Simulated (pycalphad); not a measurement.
An equivalent pycalphad script:

```python
from pycalphad import Database, equilibrium, calculate, variables as v
import numpy as np
db = Database('COST507.tdb')
comps = ['TA', 'AL', 'VA']
phases = ['AL3M_D022', 'AL3TA2_H', 'AL3TA2_L', 'BCC_A2', 'FCC_A1', 'LIQUID', 'SIGMA']
eq = equilibrium(db, comps, phases, {v.X('AL'): 0.813, v.T: np.arange(3050, 499, -50), v.P: 101325, v.N: 1}, output=['HM', 'SM'])
```

Source of the numbers: pycalphad with the COST 507 light-alloy database (1999); pressure 1 atm. No gas phase is included, though pure Al would boil below 3050 K. These are 1990s assessments: newer ones move some temperatures and phases. Amounts are mole fractions of atoms. Kinetics are ignored, which matters at the lower temperatures.

Results at three of the temperatures:

```
T = 3050.00 K, P = 101325 Pa, N = 1 mol of atoms
G = -250845 J/mol, H = 85927 J/mol, S = 110.42 J/(mol K)  (SER reference)
chemical potentials (J/mol): Ta -296177, Al -240418
phase             fraction      x(Ta)      x(Al)
LIQUID              1.0000     0.1870     0.8130
```

```
T = 1350.00 K, P = 101325 Pa, N = 1 mol of atoms
G = -88364 J/mol, H = 9430 J/mol, S = 72.44 J/(mol K)  (SER reference)
chemical potentials (J/mol): Ta -167110, Al -70251
phase             fraction      x(Ta)      x(Al)
AL3M_D022           0.7427     0.2500     0.7500
LIQUID              0.2573     0.0051     0.9949
```

```
T = 600.00 K, P = 101325 Pa, N = 1 mol of atoms
G = -43285 J/mol, H = -16468 J/mol, S = 44.69 J/(mol K)  (SER reference)
chemical potentials (J/mol): Ta -144562, Al -19990
phase             fraction      x(Ta)      x(Al)
AL3M_D022           0.7480     0.2500     0.7500
FCC_A1              0.2520   3.17e-05     1.0000
```

Changes of the phase set, refined by bisection:

```tsv
T (K)	phases above	phases below
1883.6	LIQUID	AL3M_D022 + LIQUID
934.0	AL3M_D022 + LIQUID	AL3M_D022 + FCC_A1
```

Database names, with the compositions (at.%) that they take in these runs: AL3M_D022: Al 75 Ta 25. FCC_A1 is fcc.
